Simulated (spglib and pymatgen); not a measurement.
Space group P-3m1 (No. 164); a = 4.334 Å, b = 4.334 Å, c = 17.367 Å, α = 90.00°, β = 90.00°, γ = 120.00°

```
atom  site  symmetry       x       y       z
----  ----  --------  ------  ------  ------
Ge      1a      -3m.  0.0000  0.0000  0.0000
Sb      2d       3m.  0.6667  0.3333  0.4555
Sb      2d       3m.  0.3333  0.6667  0.2142
Te      2d       3m.  0.6667  0.3333  0.0982
Te      2c       3m.  0.0000  0.0000  0.3128
```

**Question.** List the strongest reflections for Cu Kα radiation (λ = 1.54184 Å).

**Answer.** Simulated powder pattern, Cu Kα, λ = 1.54184 Å (kinematic, ideal powder, no thermal factors, no anomalous dispersion; the 30 strongest lines at most, above 1 %, up to 2θ = 90°):

```csv
2θ (°),d (Å),I/Imax (%),hkl
20.45,4.342,1.4,(0004)
25.65,3.473,2.0,(0005)
25.86,3.445,4.3,(1 0 -1 2)+(0 1 -1 2)
28.34,3.149,100,(1 0 -1 3)+(0 1 -1 3)
31.51,2.840,2.0,(1 0 -1 4)+(0 1 -1 4)
35.20,2.549,3.2,(0 1 -1 5)+(1 0 -1 5)
39.31,2.292,34,(0 1 -1 6)+(1 0 -1 6)
41.60,2.171,1.2,(0008)
41.68,2.167,37,(1 1 -2 0)
43.74,2.070,4.9,(0 1 -1 7)+(1 0 -1 7)
47.09,1.930,4.7,(0009)
48.44,1.879,1.6,(1 0 -1 8)+(0 1 -1 8)
49.58,1.839,1.9,(1 1 -2 5)
51.17,1.785,19,(0 2 -2 3)+(2 0 -2 3)
58.56,1.576,2.3,(0 1 -1 10)+(1 0 -1 10)
58.62,1.575,11,(2 0 -2 6)+(0 2 -2 6)
60.35,1.534,2.3,(1 1 -2 8)
62.00,1.497,1.7,(2 0 -2 7)+(0 2 -2 7)
63.97,1.455,1.8,(1 0 -1 11)+(0 1 -1 11)
64.68,1.441,11,(1 1 -2 9)
68.04,1.378,16,(2 1 -3 3)+(1 2 -3 3)
69.34,1.355,2.5,(1 1 -2 10)
69.63,1.350,2.5,(1 0 -1 12)+(0 1 -1 12)
74.48,1.274,10,(1 2 -3 6)+(2 1 -3 6)
75.54,1.259,1.5,(1 0 -1 13)+(0 1 -1 13)
76.07,1.251,6.2,(3 0 -3 0)
77.51,1.232,1.8,(1 2 -3 7)+(2 1 -3 7)
84.54,1.146,1.5,(0 2 -2 12)+(2 0 -2 12)
85.36,1.137,2.3,(1 1 -2 13)
89.12,1.099,1.4,(1 2 -3 10)+(2 1 -3 10)
```

Structure: Materials Project mp-1224378, relaxed with DFT. Worked out with spglib and pymatgen to 0.01 Å.
